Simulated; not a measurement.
Molecule: BNH (charge 0, doublet). 
Structure (B3LYP-D3(BJ)/def2-TZVP minimum search):
```xyz
3

B      0.0000     0.0000    -0.8356
N      0.0000     0.0000     0.3981
H      0.0000     0.0000     1.3912
```
Charge 0, spin multiplicity 2.

Property: vertical ionisation energy (to the triplet state of charge +1; each state is the SCF solution reached for its spin), in eV. Cores are frozen in MP2, double hybrids, RPA and coupled cluster. Open shells: UHF or UKS. Spin-orbit coupling is left out. No relativistic terms. Basis-set limits of correlation are two-point, X^-3; Hartree-Fock from the larger set.

Level to compare with: CCSD(T)/CBS(aug-cc-pVTZ,aug-cc-pVQZ), 11.73 eV. It is a level with limits of its own, not an exact value.

Q: Rank these functionals by how close they come to CCSD(T)/CBS(aug-cc-pVTZ,aug-cc-pVQZ), closest first: SVWN5/def2-TZVPD; BHLYP/def2-TZVPD; r2SCAN/def2-TZVPD; PBE/def2-TZVPD.

A: PBE/def2-TZVPD (GGA, 11.69 eV, difference -0.04), r2SCAN/def2-TZVPD (meta-GGA, 11.46 eV, difference -0.27), SVWN5/def2-TZVPD (LDA, 12.05 eV, difference 0.32), BHLYP/def2-TZVPD (global hybrid, 11.20 eV, difference -0.53)
